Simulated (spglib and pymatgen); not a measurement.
Space group P4/mmm (No. 123); a = b = 5.985 Å, c = 4.164 Å, α = β = γ = 90.00°

```csv
atom,site,symmetry,x,y,z
Rb,2e,mmm.,0.0000,0.5000,0.5000
Mn,1a,4/mmm,0.0000,0.0000,0.0000
F,1b,4/mmm,0.0000,0.0000,0.5000
F,4j,m.2m,0.2205,0.2205,0.0000
```

The cell is strained by +2 % along [111]; perpendicular directions and fractional coordinates are kept.

**Question.** Which space group has the crystal after this change?

**Answer.** Monoclinic, point group 2/m (order 4, from 16), Pearson symbol mS16. Geometry alone; nothing is said of energy. Sites in one of the equivalent settings:

Space group C2/m (No. 12); a = 8.6013 Å, b = 8.4647 Å, c = 4.1801 Å, α = γ = 90.00°, β = 90.90°

```csv
atom,site,symmetry,x,y,z
Rb,4f,-1,0.2500,0.2500,0.5000
Mn,2a,2/m,0.0000,0.0000,0.0000
F,2c,2/m,0.5000,0.5000,0.5000
F,4i,m,0.2205,0.0000,0.0000
F,4g,2,0.0000,0.2205,0.0000
```

Coordinates from mp-555014 of the Materials Project (computed, not measured). (spglib and pymatgen; tolerance 0.01 Å.)
